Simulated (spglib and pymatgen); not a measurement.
Space group Immm (No. 71); a = 9.1120 Å, b = 9.3905 Å, c = 9.6895 Å, α = 90.00°, β = 90.00°, γ = 90.00°

| atom | site | symmetry | x | y | z |
|---|---|---|---|---|---|
| Tm | 8l | m.. | 0.0000 | 0.3023 | 0.2647 |
| Tm | 8m | .m. | 0.1946 | 0.0000 | 0.3273 |
| Tm | 8n | ..m | 0.2160 | 0.1800 | 0.0000 |
| Ga | 2b | mmm | 0.5000 | 0.0000 | 0.0000 |
| Ga | 2d | mmm | 0.0000 | 0.5000 | 0.0000 |
| Ni | 4h | m2m | 0.0000 | 0.1512 | 0.5000 |
| Ni | 4i | mm2 | 0.0000 | 0.0000 | 0.1221 |

Task: List all atoms of the conventional cell.

Result: 36 atoms, in fractional coordinates:

| atom | x | y | z |
|---|---|---|---|
| Tm | 0.0000 | 0.3023 | 0.2647 |
| Tm | 0.0000 | 0.3023 | 0.7353 |
| Tm | 0.0000 | 0.6977 | 0.2647 |
| Tm | 0.0000 | 0.6977 | 0.7353 |
| Tm | 0.5000 | 0.1977 | 0.2353 |
| Tm | 0.5000 | 0.1977 | 0.7647 |
| Tm | 0.5000 | 0.8023 | 0.2353 |
| Tm | 0.5000 | 0.8023 | 0.7647 |
| Tm | 0.1946 | 0.0000 | 0.3273 |
| Tm | 0.1946 | 0.0000 | 0.6727 |
| Tm | 0.3054 | 0.5000 | 0.1727 |
| Tm | 0.3054 | 0.5000 | 0.8273 |
| Tm | 0.6946 | 0.5000 | 0.1727 |
| Tm | 0.6946 | 0.5000 | 0.8273 |
| Tm | 0.8054 | 0.0000 | 0.3273 |
| Tm | 0.8054 | 0.0000 | 0.6727 |
| Tm | 0.2160 | 0.1800 | 0.0000 |
| Tm | 0.2160 | 0.8200 | 0.0000 |
| Tm | 0.2840 | 0.3200 | 0.5000 |
| Tm | 0.2840 | 0.6800 | 0.5000 |
| Tm | 0.7160 | 0.3200 | 0.5000 |
| Tm | 0.7160 | 0.6800 | 0.5000 |
| Tm | 0.7840 | 0.1800 | 0.0000 |
| Tm | 0.7840 | 0.8200 | 0.0000 |
| Ga | 0.0000 | 0.5000 | 0.5000 |
| Ga | 0.5000 | 0.0000 | 0.0000 |
| Ga | 0.0000 | 0.5000 | 0.0000 |
| Ga | 0.5000 | 0.0000 | 0.5000 |
| Ni | 0.0000 | 0.1512 | 0.5000 |
| Ni | 0.0000 | 0.8488 | 0.5000 |
| Ni | 0.5000 | 0.3488 | 0.0000 |
| Ni | 0.5000 | 0.6512 | 0.0000 |
| Ni | 0.0000 | 0.0000 | 0.1221 |
| Ni | 0.0000 | 0.0000 | 0.8779 |
| Ni | 0.5000 | 0.5000 | 0.3779 |
| Ni | 0.5000 | 0.5000 | 0.6221 |

The structure is the DFT-relaxed one (GGA, GGA+U or r2SCAN) of Materials Project entry mp-1188961. Analysis: spglib and pymatgen, 0.01 Å.
